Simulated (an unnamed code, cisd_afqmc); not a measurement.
Species: AlF, charge 0, singlet. AlF (SMILES [F][Al]).
B3LYP-D3(BJ)/def2-TZVP minimum from the unnamed code:
```xyz
2

Al     0.0000     0.0000    -0.6838
F      0.0000     0.0000     0.9878
```
Charge 0, spin multiplicity 1.

Total energies in cc-pV(T+d)Z, 10 correlated electrons, 6 frozen orbitals. Radicals and triplets start from unrestricted determinants; spin-orbit coupling is neglected. Correlated methods leave the cores frozen. No relativity. AFQMC is phaseless with a CISD trial state; ± is one standard error, without the phaseless bias. Outlying blocks are dropped, and bars are widened where a walk drifts. Over all cases where full CI ran beside it in this data, AFQMC minus full CI had a median of +0.1 mEh and passed +0.4 mEh in a tenth of the cases.

| method | program | energy (Eh) | minus CCSDT(Q) (mEh) |
|---|---|---|---|
| HF | unnamed code | -341.47237 | 329.68 |
| MP2 | unnamed code | -341.78341 | 18.64 |
| CCSD | unnamed code | -341.79214 | 9.92 |
| CCSD(T) | unnamed code | -341.80151 | 0.55 |
| CCSDT(Q) | unnamed code | -341.80205 | 0.00 |
| AFQMC/CISD | cisd_afqmc | -341.8015 ± 0.0004 | 0.5 ± 0.4 |
